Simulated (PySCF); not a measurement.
Gas-phase reaction: trisilylamine + H₂ ⇌ NH₂ + 3 SiH₃

Computed with PySCF and rigid-rotor harmonic-oscillator thermochemistry at 1 bar. † marks an energy on the PBE0/def2-TZVP geometry and frequencies; other levels use their own. Open shells (unrestricted): NH₂ (multiplicity 2), SiH₃ (multiplicity 2); the rest are closed-shell singlets. B3LYP is the form with VWN-RPA correlation. The harmonic model lacks anharmonicity and excited electronic states, which grow with temperature; levels with a mode under 35 cm⁻¹ are left out. Internal rotation in trisilylamine is treated as a harmonic vibration of one conformer, which makes the entropy rough.

ΔH° and ΔS° at 298 K: B3LYP/def2-TZVP† 786 kJ, 349 J/K; BLYP/def2-TZVP† 761 kJ, 349 J/K; M06-2X/def2-TZVP† 858 kJ, 349 J/K; PBE/def2-SVP 775 kJ, 340 J/K.

Question: With the heat capacities included, give log10 K (1 bar) at 500, 600, 1600, 2000, 2500 K from B3LYP/def2-TZVP†, BLYP/def2-TZVP†, M06-2X/def2-TZVP†, PBE/def2-SVP.

Answer: 
```
T (K)  B3LYP/def2-TZVP†  BLYP/def2-TZVP†  M06-2X/def2-TZVP†  PBE/def2-SVP
-----  ----------------  ---------------  -----------------  ------------
500               -64.0            -61.4              -71.4         -63.3
600               -50.4            -48.2              -56.6         -49.9
1600               -8.5             -7.7              -10.9          -8.7
2000               -3.7             -3.1               -5.6          -4.0
2500                0.0              0.6               -1.5          -0.3
```
